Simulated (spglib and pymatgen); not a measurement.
The cell below is in an arbitrary setting: basis, origin, orientation and order of atoms are not standard.

```xyz
8
Lattice="0.0000 3.7795 7.3074 3.7795 0.0000 0.0000 3.7795 0.0000 -7.3074" Properties=species:S:1:pos:R:3 pbc="T T T"
B      3.4282     1.6517     3.0471
B      5.3179     3.5415     1.0841
La     3.4282     1.6517    -0.2863
La     1.5384     3.5415     4.4175
N      5.3179     3.5415    -0.3604
N      3.4282     1.6517    -2.8158
Ni     1.5384     1.6517     2.0656
Ni     3.4282     3.5415     2.0656
```

Problem. What is the symmetry of this crystal? Give space group, standard cell and sites.

Solution. Tetragonal, point group 4/mmm, Pearson symbol tP8; the primitive cell holds 8 atoms. Sites, in one of the equivalent choices of origin:

Space group P4/nmm, origin choice 1 (No. 129); a = b = 3.780 Å, c = 7.307 Å, α = β = γ = 90.00°

```tsv
atom	site	symmetry	x	y	z
La	2c	4mm	0.5000	0.0000	0.1782
Ni	2b	-4m2	0.5000	0.5000	0.5000
B	2c	4mm	0.0000	0.5000	0.3657
N	2c	4mm	0.0000	0.5000	0.1680
```

The structure is the DFT-relaxed one (GGA, GGA+U or r2SCAN) of Materials Project entry mp-20881. Worked out with spglib and pymatgen to 0.01 Å.
